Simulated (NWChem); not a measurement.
System: C4H7N; SMILES C#CCCN

```xyz
12

C      0.5657    -2.2165    -0.1057
C     -0.1566    -1.2456     0.0753
C     -0.9802    -0.0537     0.2688
C     -0.3788     1.2031    -0.3885
N      0.8818     1.5524     0.2529
H      1.1883    -3.0867    -0.2573
H     -1.0953     0.1389     1.3579
H     -1.9979    -0.2371    -0.1390
H     -0.3208     1.0185    -1.4927
H     -1.0969     2.0395    -0.2465
H      1.3042     2.3612    -0.2191
H      1.5458     0.7751     0.1269
```
Atoms are numbered in this order, from 1.

Results from NWChem. The geometry was optimised at PBE-D3(BJ)/def2-SVP.

Problem. Taking PBE0/def2-TZVPP as the yardstick, which of these has the fewest basis functions while keeping “highest occupied level (eV)” within 0.2 eV of it: PBE0/def2-SVP; PBE0/def2-TZVP; PBE0/def2-SVPD?

Solution. PBE0/def2-SVPD.
```
level            basis functions  highest occupied level (eV)  relative time (rough)
---------------  ---------------  ---------------------------  ---------------------
PBE0/def2-SVP                105                        -6.74                      1
PBE0/def2-SVPD               156                        -7.06                      4
PBE0/def2-TZVP               197                        -7.02                      4
PBE0/def2-TZVPP              253                        -7.02                      9
```

The yardstick is one finite set, not the basis-set limit.
